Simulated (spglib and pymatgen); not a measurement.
Simulated powder pattern, Cu Kα1, λ = 1.54056 Å (kinematic, ideal powder, no thermal factors, no anomalous dispersion; the 14 strongest lines at most, above 1 %, up to 2θ = 90°):

```tsv
2θ (°)	I/Imax (%)
22.25	16
32.65	21
33.60	17
33.89	100
41.94	35
47.56	9.8
54.14	9.7
54.78	17
60.27	14
60.81	11
65.25	7.5
71.30	7.4
71.46	21
85.68	7.9
```

Question: Pick the candidate that matches the pattern.
A. LaSi3Rh, I4mm (No. 107), a = b = 4.2697 Å, c = 9.8693 Å, α = β = γ = 90.00°
B. LaSi3Ru, I4mm (No. 107), a = b = 4.2655 Å, c = 9.9645 Å, α = β = γ = 90.00°
C. Dy(SiAg)2, I4/mmm (No. 139), a = b = 4.1295 Å, c = 10.7158 Å, α = β = γ = 90.00°
D. La(SiAg)2, I4/mmm (No. 139), a = b = 4.3049 Å, c = 10.6588 Å, α = β = γ = 90.00°

Answer: D, La(SiAg)2, I4/mmm (No. 139), a = b = 4.3049 Å, c = 10.6588 Å, α = β = γ = 90.00°

Other candidates: LaSi3Ru, DFT-relaxed, Materials Project mp-1069594; LaSi3Rh, DFT-relaxed, Materials Project mp-1070124; Dy(SiAg)2, DFT-relaxed, Materials Project mp-1206850.

Structure: Materials Project mp-16237, relaxed with DFT. Analysis: spglib and pymatgen, 0.01 Å.
